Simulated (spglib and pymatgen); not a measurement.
## TbMg$_{3}$ structure problem

An unreduced description of a crystal follows.

```xyz
8
Lattice="3.2006 5.9977 5.0070 4.6924 -2.2705 4.1719 -3.8555 8.1259 -7.2692" Properties=species:S:1:pos:R:3 pbc="T T T"
Mg     3.9790     8.2615     4.0280
Mg     3.6779     2.5245     3.9739
Mg     1.6898     6.5482     0.3276
Mg     1.9908    12.2853     0.3816
Mg     1.2805     3.6845     1.8424
Mg    -0.3041    13.3958    -1.6588
Tb    -0.6332     7.7179    -1.7657
Tb     1.6096     9.3624     1.9494
```

What is the symmetry of this crystal? Give space group, standard cell and sites.

Hexagonal, point group 6/mmm, Pearson symbol hP8; the primitive cell holds 8 atoms. Sites, in one of the equivalent choices of origin:

Space group P6₃/mmc (No. 194); a = b = 6.6767 Å, c = 5.1680 Å, α = β = 90.00°, γ = 120.00°

```csv
atom,site,symmetry,x,y,z
Tb,2d,-6m2,0.6667,0.3333,0.2500
Mg,6h,mm2,0.1630,0.3260,0.2500
```

The structure is the DFT-relaxed one (GGA, GGA+U or r2SCAN) of Materials Project entry mp-1187361. Analysis: spglib and pymatgen, 0.01 Å.
